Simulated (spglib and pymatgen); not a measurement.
Here is the system:

```yaml
crystal:
  lattice:
    - [4.90900, 0.00000, 0.00000]
    - [-2.45450, 4.25132, 0.00000]
    - [0.00000, 0.00000, 4.02567]
  atoms:
    - { symbol: Ho, position: [0.00000, 0.00000, 0.00000] }
    - { symbol: Cu, position: [0.66667, 0.33333, 0.00000] }
    - { symbol: Cu, position: [0.49895, 0.99790, 0.50000] }
    - { symbol: Cu, position: [0.49895, 0.50105, 0.50000] }
    - { symbol: Cu, position: [0.00210, 0.50105, 0.50000] }
    - { symbol: Ni, position: [0.33333, 0.66667, 0.00000] }
```

Find the space group, the conventional cell and the occupied Wyckoff positions.

Hexagonal, point group -6m2, Pearson symbol hP6; the primitive cell holds 6 atoms. Sites, in one of the equivalent choices of origin:

Space group P-6m2 (No. 187); a = b = 4.909 Å, c = 4.026 Å, α = β = 90.00°, γ = 120.00°

```tsv
atom	site	symmetry	x	y	z
Ho	1a	-6m2	0.0000	0.0000	0.0000
Cu	1e	-6m2	0.6667	0.3333	0.0000
Cu	3k	mm2	0.0021	0.5010	0.5000
Ni	1c	-6m2	0.3333	0.6667	0.0000
```

Structure: Materials Project mp-1223765, relaxed with DFT. Worked out with spglib and pymatgen to 0.01 Å.
